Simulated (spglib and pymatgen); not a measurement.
# CoAsRh in Pnma

Space group Pnma (No. 62); a = 5.960 Å, b = 3.800 Å, c = 7.021 Å, α = β = γ = 90.00°

| atom | site | symmetry | x | y | z |
|---|---|---|---|---|---|
| Co | 4c | .m. | 0.3569 | 0.2500 | 0.4376 |
| As | 4c | .m. | 0.2375 | 0.2500 | 0.1247 |
| Rh | 4c | .m. | 0.0345 | 0.7500 | 0.3295 |

Q: Expand the sites to the full conventional cell.

A: 12 atoms, in fractional coordinates:

| atom | x | y | z |
|---|---|---|---|
| Co | 0.1431 | 0.7500 | 0.9376 |
| Co | 0.3569 | 0.2500 | 0.4376 |
| Co | 0.6431 | 0.7500 | 0.5624 |
| Co | 0.8569 | 0.2500 | 0.0624 |
| As | 0.2375 | 0.2500 | 0.1247 |
| As | 0.2625 | 0.7500 | 0.6247 |
| As | 0.7375 | 0.2500 | 0.3753 |
| As | 0.7625 | 0.7500 | 0.8753 |
| Rh | 0.0345 | 0.7500 | 0.3295 |
| Rh | 0.4655 | 0.2500 | 0.8295 |
| Rh | 0.5345 | 0.7500 | 0.1705 |
| Rh | 0.9655 | 0.2500 | 0.6705 |

Coordinates from mp-22546 of the Materials Project (computed, not measured). Analysis: spglib and pymatgen, 0.01 Å.
